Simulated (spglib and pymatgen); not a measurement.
Sr(BiO2)2 structure problem

Data:

```cif
data_Bi4O8Sr2
_chemical_formula_sum 'Sr2 Bi4 O8'
_space_group_name_H-M_alt 'P 1'
_space_group_IT_number 1
_cell_length_a 10.02575
_cell_length_b 10.02575
_cell_length_c 6.20939
_cell_angle_alpha 95.459
_cell_angle_beta 95.459
_cell_angle_gamma 24.995
loop_
_space_group_symop_operation_xyz
  'x, y, z'
loop_
_atom_site_label
_atom_site_type_symbol
_atom_site_fract_x
_atom_site_fract_y
_atom_site_fract_z
_atom_site_occupancy
Sr1 Sr 0.76162 0.76162 0.74356 1
Sr2 Sr 0.23838 0.23838 0.25644 1
Bi1 Bi 0.57967 0.57967 0.27468 1
Bi2 Bi 0.42033 0.42033 0.72532 1
Bi3 Bi 0.90237 0.90237 0.17398 1
Bi4 Bi 0.09763 0.09763 0.82602 1
O1 O 0.90673 0.90673 0.82625 1
O2 O 0.09327 0.09327 0.17375 1
O3 O 0.79831 0.79831 0.14231 1
O4 O 0.20169 0.20169 0.85769 1
O5 O 0.67961 0.67961 0.40739 1
O6 O 0.32039 0.32039 0.59261 1
O7 O 0.40995 0.40995 0.06781 1
O8 O 0.59005 0.59005 0.93219 1
```

Task: Determine the space group and list the independent atoms.

Result: Monoclinic, point group 2/m, Pearson symbol mS28; the primitive cell holds 14 atoms. Sites, in one of the equivalent choices of origin:

Space group C2/m (No. 12); a = 19.576 Å, b = 4.339 Å, c = 6.209 Å, α = 90.00°, β = 95.59°, γ = 90.00°

```csv
atom,site,symmetry,x,y,z
Sr,4i,m,0.2384,0.0000,0.2564
Bi,4i,m,0.0797,0.5000,0.2747
Bi,4i,m,0.0976,0.0000,0.8260
O,4i,m,0.0933,0.0000,0.1737
O,4i,m,0.2983,0.5000,0.1423
O,4i,m,0.3204,0.0000,0.5926
O,4i,m,0.4099,0.0000,0.0678
```

Coordinates from mp-29048 of the Materials Project (computed, not measured). Analysis: spglib and pymatgen, 0.01 Å.
